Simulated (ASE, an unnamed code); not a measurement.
A thermal frame of Li (bcc), cell Li54, started from the crystal [in the CHGNet run: it stayed crystalline; mean temperature 414 K (target 420 K); density 0.54 g/cm³], from MD with the machine-learned potential CHGNet 0.3.0 in ASE at 420 K. The numbers are results of PBE (plane waves, PAW; the unnamed code), not measurements.

| Property | Value |
|---|---|
| plane-wave cutoff | 420 eV |
| k-points | one point, (1/4, 1/4, 1/4) |
| Fermi-Dirac width | 0.086 eV |
| spin | not polarised; no spin-orbit coupling |

A check of the k-sampling: on the last frame of the same run a denser mesh moved the PBE forces by 0.016 eV/Å rms, the static pressure by -0.02 GPa and the free energy by -10 meV/atom. CHGNet's forces on these frames are only 0.81 times the DFT ones, so the atoms are displaced more than DFT's own dynamics would at this temperature.

```xyz
54
Lattice="10.4538 0.0000 0.0000 0.0000 10.4538 0.0000 0.0000 0.0000 10.4538" Properties=species:S:1:pos:R:3 pbc="T T T"
Li     0.1208     0.2905     0.6082
Li     1.5551     2.2025     2.3841
Li    -0.0935     0.1252     3.8946
Li     1.1794     1.9839     5.6591
Li    -0.5210    -0.0010     7.0171
Li     1.5223     1.7261     8.4736
Li    -0.4371     3.2212     0.5766
Li     1.6514     5.0341     2.0643
Li    -0.1831     3.7561     3.9789
Li     1.2692     5.1661     5.5653
Li    -0.2661     3.6565     7.4383
Li     0.9881     5.2186     9.3193
Li     0.2641     7.5918     0.1126
Li     1.5466     8.4649     2.2349
Li    -0.3151     6.9970     3.4448
Li     1.3112     8.6114     5.4383
Li    -0.1453     7.2895     7.4380
Li     1.8407     9.2069     8.9482
Li     2.9875     0.2846     0.6579
Li     4.7203     2.5458     2.1285
Li     2.7582     0.3483     3.5754
Li     4.9389     1.7756     5.5596
Li     2.9847     0.0994     6.9398
Li     4.9496     1.4695     8.9768
Li     2.9254     3.9349    -0.0257
Li     5.1226     5.2502     1.8790
Li     3.7021     3.9156     4.3773
Li     5.6001     5.8987     5.7300
Li     3.1858     3.6237     7.0910
Li     4.9233     5.2438     8.8528
Li     3.0291     6.9500     0.3331
Li     4.6067     8.8178     2.3563
Li     3.0166     6.7744     4.1604
Li     4.8578     8.5488     5.4179
Li     3.0863     7.3422     7.3867
Li     4.9496     9.2206     8.5023
Li     6.1397    -0.2655     0.6336
Li     8.1995     1.5907     1.9431
Li     6.8648    -0.0727     3.9832
Li     8.7264     2.3086     5.5575
Li     7.0137    -0.1366     7.1575
Li     8.7578     1.4925     9.1699
Li     6.6111     3.6207     0.4709
Li     8.7719     5.3751     1.8475
Li     7.0477     3.7002     3.8869
Li     8.4701     5.4691     5.7189
Li     6.8108     3.2954     7.5634
Li     8.5661     5.1017     9.1233
Li     6.8813     6.8631     0.3637
Li     8.5911     8.7155     1.7156
Li     6.9519     7.0207     3.7740
Li     8.6094     8.3922     5.3160
Li     6.9644     7.2562     7.7732
Li     9.0925     9.4446     9.4907
```

Question: Give the forces on atoms 1, 9, 13, 16, 20, 26, 29, 35, 42, 44, 47, 48, 50, 51, 52, 54 (eV/Å), the static pressure (no kinetic part).

Answer: 
| atom | Fx Fy Fz |
|---|---|
| Li1 | 0.321 0.039 0.330 |
| Li9 | -0.182 0.001 -0.410 |
| Li13 | -0.285 -0.438 0.020 |
| Li16 | 0.094 0.153 -0.029 |
| Li20 | -0.106 -0.606 0.073 |
| Li26 | -0.288 0.416 0.301 |
| Li29 | 0.051 0.087 0.239 |
| Li35 | -0.028 -0.511 -0.016 |
| Li42 | -0.338 0.466 -0.046 |
| Li44 | -0.027 -0.084 -0.030 |
| Li47 | -0.021 0.115 -0.135 |
| Li48 | -0.169 0.144 0.078 |
| Li50 | -0.060 0.166 0.350 |
| Li51 | -0.100 0.070 -0.562 |
| Li52 | -0.012 0.199 0.154 |
| Li54 | -0.516 -0.539 -0.349 |
- static pressure (no kinetic part): 0.04 GPa
